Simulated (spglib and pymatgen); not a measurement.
A powder of MgS is hexagonal.

Simulated powder pattern, Cu Kα, λ = 1.54184 Å (kinematic, ideal powder, no thermal factors, no anomalous dispersion; the 18 strongest lines at most, above 1 %, up to 2θ = 90°):

| 2θ (°) | I/Imax (%) |
|---|---|
| 25.49 | 100 |
| 27.74 | 59 |
| 29.08 | 60 |
| 38.03 | 35 |
| 44.93 | 76 |
| 49.90 | 65 |
| 52.37 | 12 |
| 53.63 | 48 |
| 54.42 | 8.4 |
| 60.29 | 8.3 |
| 69.39 | 23 |
| 71.43 | 8.7 |
| 73.16 | 6.8 |
| 78.25 | 7.5 |
| 79.37 | 18 |
| 82.89 | 12 |
| 86.56 | 25 |
| 89.49 | 11 |

### Question
Assign Miller indices and find the cell.

### Answer
Centring P, a = 4.0346 Å, b = 4.0346 Å, c = 6.4323 Å, α = 90.00°, β = 90.00°, γ = 120.00°. Lines: 25.49° (1 0 -1 0), 27.74° (0002), 29.08° (1 0 -1 1), 38.03° (1 0 -1 2), 44.93° (1 1 -2 0), 49.90° (1 0 -1 3), 52.37° (2 0 -2 0), 53.63° (1 1 -2 2), 54.42° (2 0 -2 1), 60.29° (2 0 -2 2), 69.39° (2 0 -2 3), 71.43° (2 1 -3 0), 73.16° (2 1 -3 1), 78.25° (2 1 -3 2), 79.37° (1 0 -1 5), 82.89° (3 0 -3 0), 86.56° (2 1 -3 3), 89.49° (3 0 -3 2). The structure behind the pattern has space group P6₃mc (No. 186); the lines alone need not fix it.

Coordinates from mp-1185942 of the Materials Project (computed, not measured). Worked out with spglib and pymatgen to 0.01 Å.
